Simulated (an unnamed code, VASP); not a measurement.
# Si96PN127 (I-43d (measured, COD) Si3N4, size series): VASP beside the unnamed code

Wanted: the spread between two codes on one cell, functional and k mesh. Of the first pair: The structure shown is the start of the unnamed-code relaxation below; VASP solves that cell, so the two are compared at the walk's first step.

Main program and level: unnamed code; plane waves, with VASP 6.6.1 beside it; PBE.

### 1. The starting structure

The cell holds 224 atoms: 96 Si, 127 N and 1 P. Cell: a = 12.949 Å, b = 12.949 Å, c = 12.949 Å, α = 90.0°, β = 90.0°, γ = 90.0°. It derives from Si3N4 (I-43d (measured, COD)), repeated 2×2×2. As first built, before any earlier steps moved the atoms or strained the cell (in the runner's words): I-43d (measured, COD) Si3N4 (cell 6.475, 6.475, 6.475, 90, 90, 90), 2 x 2 x 2 conventional cells; every coordinate displaced by a Gaussian of 0.03 A. Nearest the centre at fractional (0.767, 0.237, 0.985): P224 at 0.00 Å, Si55 at 1.69 Å, Si61 at 1.77 Å, Si58 at 1.79 Å, N172 at 2.78 Å, N180 at 2.80 Å, N178 at 2.82 Å, N185 at 2.82 Å.

### 2. The unnamed code: relaxation, PBE

The unnamed code runs on its default PAW (the set named soft_2) files.

The two programs are compared at the cell with which this relaxation starts, whose forces are those of its first step.

Input file input.yaml:

```yaml
crystal:
  lattice:
    - [12.9494, 0.0, 0.0]
    - [0.0, 12.9494, 0.0]
    - [0.0, 0.0, 12.9494]
  atoms:
    - { symbol: Si, position: [0.18636733745447373, 0.25466288686790306, 0.3767913000696496] }
    - { symbol: Si, position: [0.06189880531158661, 0.25015774920643297, 0.12351723628565789] }
    - { symbol: Si, position: [0.3138527467395993, 0.9974544180703302, 0.37559538144739607] }
    - { symbol: Si, position: [0.43801649722554986, 0.9977110441482704, 0.12706601592116268] }
    - { symbol: Si, position: [0.38095222085973873, 0.1873494878244857, 0.25000498593713494] }
    - { symbol: Si, position: [0.12347095381269545, 0.06377882699593726, 0.25095759297349335] }
    - { symbol: Si, position: [0.3716204744945545, 0.3114987136026496, 0.003477720209224163] }
    - { symbol: Si, position: [0.12395689478231435, 0.43703056545229857, 0.002775597206486464] }
    - { symbol: Si, position: [0.24587672601199798, 0.3712682542750586, 0.18736000607294995] }
    - { symbol: Si, position: [0.2521689518946328, 0.12721846823434424, 0.06350623716384565] }
    - { symbol: Si, position: [0.9994267678001746, 0.37748901247553385, 0.3079494234619425] }
    - { symbol: Si, position: [0.9989866973160456, 0.12444952526324014, 0.43759257343579466] }
    - { symbol: "N", position: [0.14036764578390076, 0.14126441454509636, 0.14314735252276542] }
    - { symbol: "N", position: [0.10723482660521248, 0.35973639581237066, 0.39169312070947876] }
    - { symbol: "N", position: [0.35675735182199, 0.3910066607577895, 0.11001173343016589] }
    - { symbol: "N", position: [0.38960680368592493, 0.10854522184314228, 0.3605719092650038] }
    - { symbol: "N", position: [0.2668702874771346, 0.2653908127833505, 0.26765293541556395] }
    - { symbol: "N", position: [0.4834875774976904, 0.23462609826318734, 0.01285757176959055] }
    - { symbol: "N", position: [0.013984576228637267, 0.48327775749062285, 0.23599444074218662] }
    - { symbol: "N", position: [0.23795277326430908, 0.0135345967624192, 0.484578926397594] }
    - { symbol: "N", position: [0.3888910912343815, 0.39276939210367673, 0.3925459550988382] }
    - { symbol: "N", position: [0.3600563285738553, 0.11242515870232016, 0.14279022761049542] }
    - { symbol: "N", position: [0.11202550386313964, 0.1393948544631538, 0.35713874437027443] }
    - { symbol: "N", position: [0.14139625020490196, 0.3635365237294687, 0.1068851458965226] }
    - { symbol: "N", position: [0.015573030786560894, 0.014504714755432968, 0.016745790602508803] }
    - { symbol: "N", position: [0.2325095356322476, 0.48407034905161656, 0.2639033673465293] }
    - { symbol: "N", position: [0.2647175210416836, 0.23466511066455176, 0.48148105203018043] }
    - { symbol: "N", position: [0.48884722660347985, 0.2685567048705376, 0.23421923181373439] }
    - { symbol: Si, position: [0.19092697927262559, 0.25038333213306235, 0.8768046519713183] }
    - { symbol: Si, position: [0.06261976562567777, 0.24853157495556755, 0.6243331415686894] }
    - { symbol: Si, position: [0.3105802468654454, 0.9972422699353222, 0.8780560658391442] }
    - { symbol: Si, position: [0.4394142254787228, 0.001666846481393984, 0.6260827292158748] }
    - { symbol: Si, position: [0.37537544734286354, 0.1912188143943767, 0.7498437674808756] }
    - { symbol: Si, position: [0.12414553172009075, 0.0607798137220602, 0.7486615503801493] }
    - { symbol: Si, position: [0.37898876980552054, 0.31368697696132075, 0.4973554294579722] }
    - { symbol: Si, position: [0.12130491491685755, 0.4346968704839827, 0.49757815215395984] }
    - { symbol: Si, position: [0.2527468237324296, 0.37229207199725844, 0.685375308451343] }
    - { symbol: Si, position: [0.2502196637224419, 0.1209887374765879, 0.563389394541536] }
    - { symbol: Si, position: [0.001215497574746533, 0.3772891651192141, 0.8125502966731437] }
    - { symbol: Si, position: [0.9960212856764046, 0.12924892907499602, 0.9377511191658685] }
    - { symbol: "N", position: [0.1385206556009029, 0.1383798650641279, 0.6367944949926037] }
    - { symbol: "N", position: [0.1072053689778779, 0.3581222873865271, 0.8887701977332502] }
    - { symbol: "N", position: [0.3552324854119105, 0.39182402575897285, 0.6105644502150276] }
    - { symbol: "N", position: [0.3953630951770403, 0.10762965202030784, 0.8606211711601084] }
    - { symbol: "N", position: [0.2668544124736448, 0.2667558780054243, 0.7672692631091514] }
    - { symbol: "N", position: [0.48340738793470434, 0.23246656140857447, 0.5169154454299913] }
    - { symbol: "N", position: [0.012057225124680597, 0.48181015161240504, 0.7327541646421268] }
    - { symbol: "N", position: [0.23168961025677556, 0.020038992056614642, 0.9849209352860983] }
    - { symbol: "N", position: [0.39087661009602853, 0.39193441906362825, 0.8872177437200848] }
    - { symbol: "N", position: [0.3625411627904792, 0.11206237682262755, 0.6434327718271782] }
    - { symbol: "N", position: [0.10541472504143032, 0.13956674435392033, 0.8572363932827143] }
[... 70 lines left out ...]
    - { symbol: Si, position: [0.7461492284825817, 0.3732112501257991, 0.19097767741316973] }
    - { symbol: Si, position: [0.7450118846317022, 0.12501612353259522, 0.06325638083524394] }
    - { symbol: Si, position: [0.49984795679968347, 0.3759621371089836, 0.3109937881657028] }
    - { symbol: Si, position: [0.5024215057749402, 0.12989431324546505, 0.44220641374119546] }
    - { symbol: "N", position: [0.6403991848451267, 0.13850665645241744, 0.1404606207651237] }
    - { symbol: "N", position: [0.6055948757554609, 0.36140804604254234, 0.3919903067223631] }
    - { symbol: "N", position: [0.8592253522190925, 0.39345222764619164, 0.11273120961283364] }
    - { symbol: "N", position: [0.893458082575153, 0.1117268964114207, 0.3583840890382303] }
    - { symbol: "N", position: [0.767285241579087, 0.2662658240312237, 0.2654111455041707] }
    - { symbol: "N", position: [0.9840766945997359, 0.23841845979047735, 0.014229498768279702] }
    - { symbol: "N", position: [0.5184069611848429, 0.48631697127717555, 0.2340881767415862] }
    - { symbol: "N", position: [0.7317489178106932, 0.016318844268521294, 0.4862481304952686] }
    - { symbol: "N", position: [0.889201044161168, 0.38986663172962244, 0.3931602930356806] }
    - { symbol: "N", position: [0.8604131942946913, 0.10758793070891334, 0.1350807103888889] }
    - { symbol: "N", position: [0.6076110208211465, 0.13943469867498548, 0.36242191471626795] }
    - { symbol: "N", position: [0.6419456403894187, 0.3587247578839678, 0.10924000379951596] }
    - { symbol: "N", position: [0.5145635311794214, 0.016037803994427297, 0.015914973115284704] }
    - { symbol: "N", position: [0.7345540330677551, 0.48894757566249, 0.270759956291887] }
    - { symbol: "N", position: [0.7639143543767823, 0.23470293184280228, 0.4819229671229411] }
    - { symbol: "N", position: [0.9836537053053738, 0.2630977412840893, 0.23668518672752314] }
    - { symbol: Si, position: [0.6865982833206136, 0.25562259889107297, 0.8757517073897083] }
    - { symbol: Si, position: [0.5659291933465292, 0.2539753924747493, 0.6249605444215539] }
    - { symbol: Si, position: [0.8154668743923374, 0.0010910152833780089, 0.8782884104340467] }
    - { symbol: Si, position: [0.9356512085758424, 0.9962136579916406, 0.6267849519601005] }
    - { symbol: Si, position: [0.8780629583511989, 0.18909885848666438, 0.7474349602855486] }
    - { symbol: Si, position: [0.6254446009774816, 0.05806127250347839, 0.7512712021116725] }
    - { symbol: Si, position: [0.8746840756782092, 0.31154951376401974, 0.5015280312378386] }
    - { symbol: Si, position: [0.6260256561353624, 0.4393765953353568, 0.4999299331937512] }
    - { symbol: Si, position: [0.7502790032687632, 0.371387005280751, 0.6853253317089576] }
    - { symbol: Si, position: [0.7521149062063937, 0.1244945385368396, 0.5620384790101113] }
    - { symbol: Si, position: [0.5024838799220098, 0.3745693087737394, 0.8107056934047402] }
    - { symbol: Si, position: [0.4985260939711713, 0.12624714898187162, 0.9364161968792419] }
    - { symbol: "N", position: [0.6382617623927578, 0.13780039273090383, 0.6413691199985889] }
    - { symbol: "N", position: [0.6136352215606913, 0.3582098302851239, 0.8904937456712004] }
    - { symbol: "N", position: [0.8589219934702822, 0.3900198204058498, 0.6087458198496086] }
    - { symbol: "N", position: [0.8901274549379546, 0.1074890006111831, 0.8620458285079037] }
    - { symbol: "N", position: [0.7666799190303645, 0.2655143740287734, 0.7666479156030883] }
    - { symbol: "N", position: [0.9848195591907194, 0.23477838645674742, 0.5170996470120903] }
    - { symbol: "N", position: [0.5175015107692298, 0.4865464635223545, 0.7308483903369646] }
    - { symbol: "N", position: [0.7355287933606025, 0.01614892715024072, 0.9842471994930598] }
    - { symbol: "N", position: [0.8897304344167889, 0.39007154026332463, 0.8903203892119483] }
    - { symbol: "N", position: [0.8631284369044083, 0.11333653025198376, 0.6410397907072178] }
    - { symbol: "N", position: [0.608125205925974, 0.137377459823588, 0.8575538642801676] }
    - { symbol: "N", position: [0.6430125321530552, 0.35716774687610514, 0.608245676354199] }
    - { symbol: "N", position: [0.5156128483638039, 0.016120401994758577, 0.5116328515160142] }
    - { symbol: "N", position: [0.7328392706978758, 0.4829487945689863, 0.7695934282577557] }
    - { symbol: P, position: [0.7674628172211623, 0.23657220887917968, 0.9845220548365947] }
    - { symbol: "N", position: [0.9845715545088671, 0.263969028615526, 0.7348703966364348] }
    - { symbol: Si, position: [0.688712852024969, 0.7508093116817502, 0.3748060791200114] }
    - { symbol: Si, position: [0.5665108577705275, 0.7448921569192598, 0.12315561205408611] }
    - { symbol: Si, position: [0.811689856934646, 0.5024375172797307, 0.38142798052067295] }
    - { symbol: Si, position: [0.938178891975605, 0.5035555074214464, 0.12373852180593278] }
    - { symbol: Si, position: [0.8762928075343351, 0.6905773352307334, 0.24810335401565273] }
    - { symbol: Si, position: [0.628333531720035, 0.5611301432718282, 0.2462443780713259] }
    - { symbol: Si, position: [0.8755283743132981, 0.8126757885503538, 0.0014790119825411469] }
    - { symbol: Si, position: [0.6223141130369608, 0.9343367267795228, 0.9975125905482164] }
    - { symbol: Si, position: [0.7516235775857724, 0.8755957092197546, 0.18813616643397568] }
    - { symbol: Si, position: [0.7494897069243028, 0.6288128121690372, 0.06409197769604424] }
    - { symbol: Si, position: [0.49730595058915855, 0.8754663916646851, 0.30612939427941144] }
    - { symbol: Si, position: [0.49780629895564243, 0.6240585399103852, 0.4403999688220209] }
    - { symbol: "N", position: [0.6431470748187238, 0.6414390041236853, 0.1423466673706313] }
    - { symbol: "N", position: [0.6067523819919228, 0.8579601896922194, 0.391168822963081] }
    - { symbol: "N", position: [0.862166180328539, 0.8890424326132359, 0.11074482157635485] }
    - { symbol: "N", position: [0.890974937123842, 0.6086832031467589, 0.3580253732600213] }
    - { symbol: "N", position: [0.7652023275038775, 0.7622307589798747, 0.2666428820057952] }
    - { symbol: "N", position: [0.979081945431061, 0.7313466724779845, 0.020504370527829212] }
    - { symbol: "N", position: [0.5162804164655759, 0.9869778213004226, 0.23534085925329273] }
    - { symbol: "N", position: [0.7354012846203786, 0.513986874911246, 0.4848284286976475] }
    - { symbol: "N", position: [0.8879672742044719, 0.8872794948085874, 0.38600612282067875] }
    - { symbol: "N", position: [0.8554772017686136, 0.6091823811892525, 0.14448280689266615] }
    - { symbol: "N", position: [0.6110570609801329, 0.6400017575266069, 0.3585140423222754] }
    - { symbol: "N", position: [0.6439571163051327, 0.8591146369005562, 0.11345299675143665] }
    - { symbol: "N", position: [0.5147616516200245, 0.51716029217922, 0.013146991193357679] }
    - { symbol: "N", position: [0.7363021856135049, 0.9801385595922034, 0.26628919483526603] }
    - { symbol: "N", position: [0.7629484880595314, 0.7333873065413882, 0.4852893725647372] }
    - { symbol: "N", position: [0.9835761839052583, 0.7646415040086468, 0.23866352349334588] }
    - { symbol: Si, position: [0.6825408694380559, 0.7531579026412594, 0.8764932795021131] }
    - { symbol: Si, position: [0.5635076335506822, 0.7487006296943707, 0.6241438675115408] }
    - { symbol: Si, position: [0.8199336409560379, 0.5018770532412339, 0.878251131039602] }
    - { symbol: Si, position: [0.9355431925426928, 0.4994552101016104, 0.6240357113506744] }
    - { symbol: Si, position: [0.874448943561742, 0.6883397745338832, 0.755579854100286] }
    - { symbol: Si, position: [0.6285092141300052, 0.5638281707133991, 0.7471360752016549] }
    - { symbol: Si, position: [0.8774113476223632, 0.8148368284413324, 0.5002747461597655] }
    - { symbol: Si, position: [0.6270480732955982, 0.934817770229018, 0.5020026633449037] }
    - { symbol: Si, position: [0.7485471393320614, 0.8751978797025219, 0.6847789062204747] }
    - { symbol: Si, position: [0.7467556902210695, 0.6249452083759454, 0.5578890724888129] }
    - { symbol: Si, position: [0.5012547027864399, 0.8744523611435354, 0.8134414764097171] }
    - { symbol: Si, position: [0.4992176933393806, 0.623984432341318, 0.9348010576497368] }
    - { symbol: "N", position: [0.6441486326425739, 0.6402475139829698, 0.6372571693516537] }
    - { symbol: "N", position: [0.6105326789320812, 0.8631447583231745, 0.8910982339539512] }
    - { symbol: "N", position: [0.8599056665682526, 0.8957996987691413, 0.6112830594558123] }
    - { symbol: "N", position: [0.8922755572973047, 0.6055279604999123, 0.8616706766587454] }
    - { symbol: "N", position: [0.7696561871699452, 0.7662366517396498, 0.7681649242886358] }
    - { symbol: "N", position: [0.9867370592330474, 0.7332333483934834, 0.5153698287052033] }
    - { symbol: "N", position: [0.5164669976525065, 0.98613499750597, 0.7323831756332181] }
    - { symbol: "N", position: [0.7339051512093592, 0.5162315688263422, 0.9847077758670079] }
    - { symbol: "N", position: [0.8900314744459137, 0.8912530339164134, 0.8903192875660265] }
    - { symbol: "N", position: [0.8572705662566275, 0.6114383795852056, 0.6408465324246444] }
    - { symbol: "N", position: [0.6108186944904324, 0.6413009622259053, 0.863114497873709] }
    - { symbol: "N", position: [0.6406633908061986, 0.8586848632494102, 0.6096475729146783] }
    - { symbol: "N", position: [0.5173976278080408, 0.5113803572356828, 0.5143625727084891] }
    - { symbol: "N", position: [0.7337034425750913, 0.9850661749939537, 0.76443281614799] }
    - { symbol: "N", position: [0.7613602769162277, 0.7295882838620401, 0.9893467967948225] }
    - { symbol: "N", position: [0.9806410041055396, 0.7628989881460582, 0.7333821966921925] }
kpoints:
  mp_grid:
    grid: [1, 1, 1]
hamiltonian:
  xc: pbe
scf:
  occupations:
    method: gaussian
    width: 0.025
relax:
  f_tol: 0.05
  max_steps: 80
output:
  forces: true
```

Command:

```bash
$ python local_change.py
```

This run, without the script's others, took 2.8 min on 4 threads of Arm Neoverse V2, shared host.

### 3. VASP: single point, PBE, start cell, pair 1

The same cell, functional, mesh and smearing now go to VASP, with its own data sets.

Lines of VASP's logs that name or quote its potential files are left out.

Input file INCAR:

```
SYSTEM = Si96PN127
PREC = Accurate
ENCUT = 520
EDIFF = 1E-06
NELM = 120
ISMEAR = 0
SIGMA = 0.025
LREAL = Auto
ALGO = Normal
GGA = PE
NBANDS = 668
LORBIT = 11
LWAVE = .FALSE.
LCHARG = .FALSE.
ISIF = 2
LASPH = .TRUE.
GGA_COMPAT = .FALSE.
EFERMI = MIDGAP
```

Input file POSCAR:

```
Si96PN127
1.0
   12.9494000000      0.0000000000      0.0000000000
    0.0000000000     12.9494000000      0.0000000000
    0.0000000000      0.0000000000     12.9494000000
Si N P
96 127 1
Direct
    0.1863638470      0.2546604476      0.3767896582
    0.0619024820      0.2501583085      0.1235192364
[... 20 atom lines left out ...]
    0.0012124114      0.3772916120      0.8125472995
    0.9960229818      0.1292492316      0.9377500116
[... 25 atom lines left out ...]
    0.5635319011      0.2490926221      0.1257741671
[... 1 atom line left out ...]
    0.9356804176      0.0000617789      0.1213183622
    0.8744266144      0.1857460577      0.2529383601
    0.6264691800      0.0586359214      0.2494169614
    0.8727817505      0.3126554126      0.9990578714
    0.6231176734      0.4394489320      0.9984709716
    0.7461504008      0.3732142030      0.1909740992
    0.7450152131      0.1250173753      0.0632538959
[... 2 atom lines left out ...]
    0.6865955179      0.2556257433      0.8757548612
[... 1 atom line left out ...]
    0.8154663537      0.0010888535      0.8782877971
[... 1 atom line left out ...]
    0.8780638485      0.1890975644      0.7474323135
    0.6254421054      0.0580644663      0.7512703291
[... 2 atom lines left out ...]
    0.7502818663      0.3713840023      0.6853290500
[... 1 atom line left out ...]
    0.5024866017      0.3745656169      0.8107093765
    0.4985250282      0.1262452314      0.9364140423
[... 3 atom lines left out ...]
    0.9381824641      0.5035522881      0.1237354626
[... 3 atom lines left out ...]
    0.6223145474      0.9343367260      0.9975133983
[... 6 atom lines left out ...]
    0.8199298809      0.5018765348      0.8782491853
[... 14 atom lines left out ...]
    0.4834895825      0.2346286314      0.0128577386
[... 6 atom lines left out ...]
    0.0155760112      0.0145026024      0.0167420884
[... 2 atom lines left out ...]
    0.4888489042      0.2685529831      0.2342193461
[... 1 atom line left out ...]
    0.1072018781      0.3581247008      0.8887670471
[... 8 atom lines left out ...]
    0.1054180116      0.1395663120      0.8572366287
[... 37 atom lines left out ...]
    0.6404003274      0.1385083479      0.1404621064
[... 1 atom line left out ...]
    0.8592289990      0.3934545230      0.1127310918
[... 1 atom line left out ...]
    0.7672865152      0.2662671630      0.2654099804
    0.9840764823      0.2384203129      0.0142323196
[... 3 atom lines left out ...]
    0.8604105210      0.1075879964      0.1350796176
[... 1 atom line left out ...]
    0.6419448005      0.3587270453      0.1092405826
    0.5145643814      0.0160393532      0.0159157953
[... 2 atom lines left out ...]
    0.9836517522      0.2631009931      0.2366827807
[... 1 atom line left out ...]
    0.6136346086      0.3582096468      0.8904968570
[... 1 atom line left out ...]
    0.8901261835      0.1074876056      0.8620476624
    0.7666764483      0.2655180935      0.7666455589
[... 2 atom lines left out ...]
    0.7355321482      0.0161474663      0.9842463743
    0.8897323428      0.3900721269      0.8903192426
[... 1 atom line left out ...]
    0.6081285619      0.1373808825      0.8575532457
[... 2 atom lines left out ...]
    0.7328370426      0.4829490169      0.7695955025
    0.9845707137      0.2639658980      0.7348680248
[... 23 atom lines left out ...]
    0.7339027291      0.5162324123      0.9847097163
[... 5 atom lines left out ...]
    0.7337019476      0.9850649451      0.7644292400
[... 2 atom lines left out ...]
    0.7674641296      0.2365746676      0.9845243795
```

Input file KPOINTS:

```
Automatic mesh
0
Gamma
1 1 1
0 0 0
```

Potentials, in the order of the species: Si, N and P (PBE family, release 64).

Command:

```bash
$ export OMP_NUM_THREADS=3
$ mpirun -np 1 vasp_gam
```

What it wrote:

```text
[banner, memory and clock lines left out]
running    1 mpi-ranks, on    1 nodes
[...]
Offloading initialized ...    1 GPUs detected
[...]
LDA part: xc-table for (Slater+PW92), standard interpolation
 POSCAR, INCAR and KPOINTS ok, starting setup
[...]
entering main loop
       N       E                     dE             d eps       ncg     rms          rms(c)
DAV:   1     0.813323184696E+04    0.81332E+04   -0.58153E+05  1336   0.152E+03
DAV:   2    -0.121383303626E+04   -0.93471E+04   -0.88495E+04  1724   0.355E+02
DAV:   3    -0.202737043615E+04   -0.81354E+03   -0.80593E+03  1592   0.108E+02
DAV:   4    -0.204658921652E+04   -0.19219E+02   -0.19094E+02  1608   0.177E+01
[...]
DAV:  15    -0.178669856075E+04   -0.17638E-04   -0.52843E-05  1504   0.111E-02    0.151E-02
DAV:  16    -0.178669856189E+04   -0.11333E-05   -0.59138E-06  1440   0.322E-03    0.851E-03
DAV:  17    -0.178669856236E+04   -0.47341E-06   -0.73219E-07   888   0.146E-03
   1 F= -.17866986E+04 E0= -.17866986E+04  d E =0.000000E+00
```

OUTCAR, selected parts (step 3):

```text
  FREE ENERGIE OF THE ION-ELECTRON SYSTEM (eV)
  ---------------------------------------------------
  free  energy   TOTEN  =     -1786.6985623606 eV

  energy  without entropy=    -1786.6985623606  energy(sigma->0) =    -1786.69856236
```

The run ends at a pressure of 5.21 GPa, with forces up to 20 eV/Å.

(Continued in part 2 of 2.)

[Lines on the potential files, build, host, timing and source positions are cut from VASP's logs without a mark.]

[Logs are printed without paths, hosts, clocks, repeated set-up lines and the standing remarks that a program may print on its own settings, such as how far it seeks lower states.]

[Hosts, paths, dates, database ids (printed as entryN), source tags and the programs' standing remarks are cut or masked in the printed files.]

[VASP runs that did not converge can be left out without a line of their own.]
